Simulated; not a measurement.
SiRh$_{2}$ structure problem

```yaml
crystal:
  lattice:
    - [3.76307, 0.00000, 0.00000]
    - [0.00000, 3.76307, 0.00000]
    - [0.00000, 0.00000, 5.88973]
  atoms:
    - { symbol: Rh, position: [0.00000, 0.00000, 0.00000] }
    - { symbol: Rh, position: [0.50000, 0.50000, 0.00000] }
    - { symbol: Rh, position: [0.50000, 0.00000, 0.36303] }
    - { symbol: Rh, position: [0.00000, 0.50000, 0.63697] }
    - { symbol: Si, position: [0.50000, 0.00000, 0.74732] }
    - { symbol: Si, position: [0.00000, 0.50000, 0.25268] }
```

### Question
Give it as an XYZ file.

### Answer

```xyz
6
Lattice="3.7631 0.0000 0.0000 0.0000 3.7631 0.0000 0.0000 0.0000 5.8897" Properties=species:S:1:pos:R:3 pbc="T T T"
Rh     0.0000     0.0000     0.0000
Rh     1.8815     1.8815     0.0000
Rh     1.8815     0.0000     2.1382
Rh     0.0000     1.8815     3.7516
Si     1.8815     0.0000     4.4015
Si     0.0000     1.8815     1.4882
```

Cell and atoms are relaxed ones (r2SCAN, not spin-polarised, no dispersion term). The cell is a decorated prototype, which may or may not be a known phase. Worked out with spglib and pymatgen to 0.01 Å.
